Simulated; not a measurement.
A set of cells, compared by their Bader charge of Ti.

Cell A: a slab of TiN (rock salt, Fm-3m) cut along (100), 8 atoms, square cell of 3.00 Å (9.0 Å²), symmetry P4/nmm within 0.02 Å, 6.5 Å thick under 16 Å of vacuum, in-plane vectors held at the crystal's; planes from bottom to top: TiN × 4; all atoms within 0.5 Å of the crystal's sites, in a cell too small to show a reconstruction; partly filled levels (a metallic host or states in the gap) with PBE; spin state with PBE: run without spin, k-point mesh 10×10×1.
```
TiN
1.0
    3.00310     0.00000     0.00000
    0.00000     3.00310     0.00000
    0.00000     0.00000    22.37610
N Ti
4 4
Direct
  0.99999   0.83332   0.45152
  0.49999   0.33332   0.35564
  0.99999   0.83332   0.64436
  0.49999   0.33332   0.54848
  0.49999   0.33332   0.45387
  0.99999   0.83332   0.36310
  0.49999   0.33332   0.63690
  0.99999   0.83332   0.54613
```

Cell B: a stack of composition Zr36Ti52N52O72 on the in-plane vectors of ZrO2 (fluorite, Fm-3m) (100), but not a cut of that crystal, 212 atoms, square cell of 10.85 Å (117.8 Å²), symmetry P2 within 0.02 Å, 18.9 Å thick under 15 Å of vacuum, so it may be strained; planes from bottom to top: O5 | Zr9O15 | Zr9O18 | Zr9O16 | Zr9Ti2O18 | Ti11N13 | Ti13N13 × 3, its two faces unlike (dipole correction applied); a model cell; partly filled levels (a metallic host or states in the gap) with PBE; spin state with PBE: run without spin, k-point mesh 4×4×1.
```
CELL_PARAMETERS angstrom
     10.85233     0.00000     0.00000
      0.00000    10.85233     0.00000
      0.00000     0.00000    33.63324
ATOMIC_POSITIONS crystal
  Zr 0.99040 0.01225 0.39143
  Zr 0.15692 0.16464 0.46544
  O  0.04009 0.16037 0.51709
  O  0.97060 0.15146 0.43568
  O  0.16667 0.00000 0.49793
  O  0.16667 0.00000 0.42283
  Zr 0.99360 0.98041 0.23535
  Zr 0.15890 0.17734 0.32215
  O  0.99904 0.18120 0.35877
  O  0.01594 0.15002 0.27677
  O  0.16667 0.00000 0.34504
  O  0.16667 0.00000 0.21834
  Zr 0.00041 0.33967 0.40934
  Zr 0.16667 0.50000 0.48123
  O  0.02332 0.55888 0.51476
  O  0.03508 0.52036 0.43005
  O  0.08357 0.33625 0.46932
  O  0.18229 0.25458 0.40854
  Zr 0.01468 0.32362 0.24965
  Zr 0.16667 0.50000 0.30944
  O  0.99902 0.47037 0.35649
  O  0.02816 0.50998 0.26440
  O  0.22036 0.34335 0.33817
  O  0.15477 0.31779 0.21356
  Zr 0.99896 0.65187 0.38965
  Zr 0.17642 0.83536 0.46544
  O  0.00653 0.83426 0.48767
  O  0.98451 0.84307 0.35909
  O  0.24977 0.66375 0.46932
  O  0.15104 0.74542 0.40854
  Zr 0.01687 0.69584 0.24085
  Zr 0.17443 0.82266 0.32215
  O  0.04814 0.84685 0.27685
  O  0.94760 0.82915 0.20619
  O  0.11297 0.65665 0.33817
  O  0.17856 0.68221 0.21356
  Zr 0.34294 0.98775 0.39143
  Zr 0.52871 0.15630 0.47965
  O  0.32680 0.16574 0.48767
  O  0.34882 0.15693 0.35909
  O  0.46423 0.99620 0.50492
  O  0.49189 0.05306 0.42375
  Zr 0.33973 0.01959 0.23535
  Zr 0.50688 0.16918 0.32390
  O  0.28520 0.15315 0.27685
  O  0.38573 0.17085 0.20619
  O  0.50946 0.98608 0.35157
  O  0.49804 0.04168 0.27266
  Zr 0.33437 0.34813 0.38965
  Zr 0.49974 0.47692 0.49223
  O  0.31001 0.44112 0.51476
  O  0.29826 0.47964 0.43005
  O  0.51521 0.30336 0.51704
  O  0.49691 0.32093 0.43764
  Zr 0.31647 0.30416 0.24085
  Zr 0.51206 0.51402 0.33159
  O  0.33432 0.52963 0.35649
  O  0.30517 0.49002 0.26440
  O  0.49351 0.34255 0.35565
  O  0.49173 0.31160 0.27575
  Zr 0.33293 0.66033 0.40934
  Zr 0.47590 0.80517 0.48805
  O  0.29324 0.83963 0.51709
  O  0.36273 0.84854 0.43568
  O  0.46257 0.64445 0.51992
  O  0.49120 0.64341 0.44553
  Zr 0.31865 0.67638 0.24965
  Zr 0.50962 0.81153 0.32915
  O  0.33430 0.81880 0.35877
  O  0.31740 0.84998 0.27677
  O  0.50859 0.66941 0.37009
  O  0.48183 0.65575 0.28706
  Zr 0.66667 0.00000 0.39939
  Zr 0.85743 0.19483 0.48805
  O  0.69756 0.14947 0.51685
  O  0.69844 0.16235 0.44154
  O  0.86910 0.00380 0.50492
  O  0.84144 0.94694 0.42375
  Zr 0.66667 0.00000 0.25095
  Zr 0.82372 0.18847 0.32915
  O  0.65477 0.17114 0.36408
  O  0.69477 0.15363 0.28357
  O  0.82387 0.01392 0.35157
  O  0.83529 0.95832 0.27266
  Zr 0.67310 0.33601 0.41265
  Zr 0.83359 0.52308 0.49223
  O  0.66667 0.50000 0.52088
  O  0.66667 0.50000 0.44745
  O  0.87076 0.35555 0.51992
  O  0.84213 0.35659 0.44553
  Zr 0.67112 0.32890 0.26280
  Zr 0.82127 0.48598 0.33159
  O  0.66667 0.50000 0.36986
  O  0.66667 0.50000 0.28573
  O  0.82474 0.33059 0.37009
  O  0.85150 0.34425 0.28706
  Zr 0.66023 0.66399 0.41265
  Zr 0.80463 0.84370 0.47965
  O  0.63577 0.85053 0.51685
  O  0.63489 0.83765 0.44154
  O  0.81812 0.69664 0.51704
  O  0.83642 0.67907 0.43764
  Zr 0.66221 0.67110 0.26280
  Zr 0.82646 0.83082 0.32390
  O  0.67857 0.82886 0.36408
  O  0.63857 0.84637 0.28357
  O  0.83982 0.65745 0.35565
  O  0.84160 0.68840 0.27575
  N  0.43632 0.65341 0.63982
  N  0.24330 0.61662 0.57684
  N  0.43492 0.65366 0.76789
  N  0.24371 0.61565 0.70308
  Ti 0.24172 0.61596 0.63982
  Ti 0.44197 0.65282 0.57750
  Ti 0.24352 0.61519 0.76173
  Ti 0.43582 0.65479 0.70234
  N  0.59066 0.88528 0.63977
  N  0.40845 0.83891 0.58021
  N  0.58951 0.88464 0.76838
  N  0.39736 0.84661 0.70344
  Ti 0.39923 0.85208 0.63888
  Ti 0.59509 0.88289 0.57380
  Ti 0.39714 0.84641 0.76277
  Ti 0.59009 0.88570 0.70347
  N  0.35793 0.03769 0.64086
  N  0.16667 0.00000 0.57362
  N  0.35821 0.03823 0.76840
  N  0.16667 0.00000 0.70274
  Ti 0.16667 0.00000 0.63600
  Ti 0.31026 0.02661 0.53171
  Ti 0.16667 0.00000 0.76235
  Ti 0.35855 0.03778 0.70373
  N  0.51072 0.26757 0.63887
  N  0.31701 0.23150 0.57546
  N  0.51189 0.26897 0.76777
  N  0.31985 0.22989 0.70285
  Ti 0.31964 0.22299 0.63791
  Ti 0.50703 0.26745 0.57597
  Ti 0.31984 0.23041 0.76212
  Ti 0.51201 0.26757 0.70220
  N  0.66667 0.50000 0.64063
  N  0.47510 0.46046 0.57963
  N  0.66667 0.50000 0.76834
  N  0.47386 0.46100 0.70411
  Ti 0.47188 0.45950 0.64136
  Ti 0.66667 0.50000 0.57921
  Ti 0.47351 0.46133 0.76252
  Ti 0.66667 0.50000 0.70281
  N  0.82261 0.73243 0.63887
  N  0.63030 0.69179 0.58174
  N  0.82144 0.73103 0.76777
  N  0.62872 0.69299 0.70467
  Ti 0.62899 0.69459 0.64196
  Ti 0.82631 0.73255 0.57597
  Ti 0.62810 0.69204 0.76309
  Ti 0.82132 0.73243 0.70220
  N  0.97540 0.96231 0.64086
  N  0.77401 0.92162 0.58042
  N  0.97512 0.96177 0.76840
  N  0.78246 0.92340 0.70398
  Ti 0.78522 0.92479 0.63891
  Ti 0.02307 0.97339 0.53171
  Ti 0.78249 0.92341 0.76331
  Ti 0.97478 0.96222 0.70373
  N  0.74268 0.11472 0.63977
  N  0.55932 0.07838 0.58042
  N  0.74382 0.11536 0.76838
  N  0.55087 0.07660 0.70398
  Ti 0.54811 0.07521 0.63891
  Ti 0.73824 0.11711 0.57380
  Ti 0.55084 0.07659 0.76331
  Ti 0.74324 0.11430 0.70347
  N  0.89701 0.34659 0.63982
  N  0.70303 0.30821 0.58174
  N  0.89842 0.34634 0.76789
  N  0.70461 0.30701 0.70467
  Ti 0.70435 0.30541 0.64196
  Ti 0.89136 0.34718 0.57750
  Ti 0.70523 0.30796 0.76309
  Ti 0.89751 0.34521 0.70234
  N  0.05177 0.57802 0.63778
  N  0.85823 0.53954 0.57963
  N  0.05192 0.57721 0.76703
  N  0.85947 0.53900 0.70411
  Ti 0.86145 0.54050 0.64136
  Ti 0.05021 0.57582 0.57319
  Ti 0.85982 0.53867 0.76252
  Ti 0.05153 0.57780 0.70142
  N  0.20672 0.80862 0.63715
  N  0.01633 0.76850 0.57546
  N  0.20472 0.80787 0.76650
  N  0.01348 0.77011 0.70285
  Ti 0.01369 0.77701 0.63791
  Ti 0.21137 0.80342 0.57578
  Ti 0.01349 0.76959 0.76212
  Ti 0.20547 0.80903 0.70062
  N  0.12661 0.19138 0.63715
  N  0.92488 0.16109 0.58021
  N  0.12861 0.19213 0.76650
  N  0.93598 0.15339 0.70344
  Ti 0.93410 0.14792 0.63888
  Ti 0.12196 0.19658 0.57578
  Ti 0.93620 0.15359 0.76277
  Ti 0.12787 0.19097 0.70062
  N  0.28157 0.42198 0.63778
  N  0.09004 0.38338 0.57684
  N  0.28142 0.42279 0.76703
  N  0.08963 0.38435 0.70308
  Ti 0.09161 0.38404 0.63982
  Ti 0.28312 0.42418 0.57319
  Ti 0.08981 0.38481 0.76173
  Ti 0.28181 0.42220 0.70142
```

Computed with an electronic-structure code (plane waves, PAW), the program's default PAW set, cutoff 420 eV. The structures are at rest with PBE, within the held lattices. Neutral cells; Fermi-Dirac smearing of at most 0.10 eV in the solids, energies taken to zero width. Larger cells are relaxed on a coarser mesh till forces fall under 0.03 eV/Å, which some starts already meet. Cells are local rest points, mostly with their start's symmetry. Values are for these cell sizes. A dispersion term ran beside these levels; it doesn't touch the electrons. Electrons of density maxima off the nuclei are shared among the atoms. Mean over the atoms, with the range where they differ; positive means electrons lost.

Question: Give the Bader charge of Ti (e) at the level PBE, cell by cell.

Answer: 
```
system                  PBE
------  -------------------
A       1.72 (1.68 to 1.77)
B       1.80 (1.68 to 2.03)
```

With PBE the value of B exceeds that of A by 0.08 e.

The program is a code for electronic structure.
